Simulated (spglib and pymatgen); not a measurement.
Simulated powder pattern, Fe Kα, λ = 1.93735 Å (kinematic, ideal powder, no thermal factors, no anomalous dispersion; the 14 strongest lines at most, above 1 %, up to 2θ = 90°):

| 2θ (°) | I/Imax (%) |
|---|---|
| 15.71 | 10 |
| 30.40 | 6.1 |
| 31.73 | 11 |
| 31.79 | 11 |
| 36.84 | 100 |
| 53.01 | 12 |
| 53.08 | 49 |
| 53.16 | 12 |
| 66.30 | 13 |
| 66.43 | 13 |
| 78.38 | 8.4 |
| 89.78 | 6.4 |
| 89.91 | 13 |
| 89.91 | 13 |

Task: To which candidate does the pattern belong?
(A) Te4Pb5Se, I4/mmm (No. 139), a = b = 4.5872 Å, c = 32.9729 Å, α = β = γ = 90.00°
(B) SnPbSe2, R-3m, hexagonal axes (No. 166), a = b = 4.3146 Å, c = 21.1342 Å, α = β = 90.00°, γ = 120.00°
(C) SnPb4Se5, R-3m, hexagonal axes (No. 166), a = b = 4.3927 Å, c = 52.9018 Å, α = β = 90.00°, γ = 120.00°
(D) CaPb3Se4, Cmmm (No. 65), a = 8.6827 Å, b = 12.2620 Å, c = 4.3301 Å, α = β = γ = 90.00°

Result: D, CaPb3Se4, Cmmm (No. 65), a = 8.6827 Å, b = 12.2620 Å, c = 4.3301 Å, α = β = γ = 90.00°

Other candidates: SnPb4Se5, DFT-relaxed, Materials Project mp-1218958; Te4Pb5Se, DFT-relaxed, Materials Project mp-1217406; SnPbSe2, DFT-relaxed, Materials Project mp-1218938.

Structure: Materials Project mp-1227112, relaxed with DFT. Analysis: spglib and pymatgen, 0.01 Å.
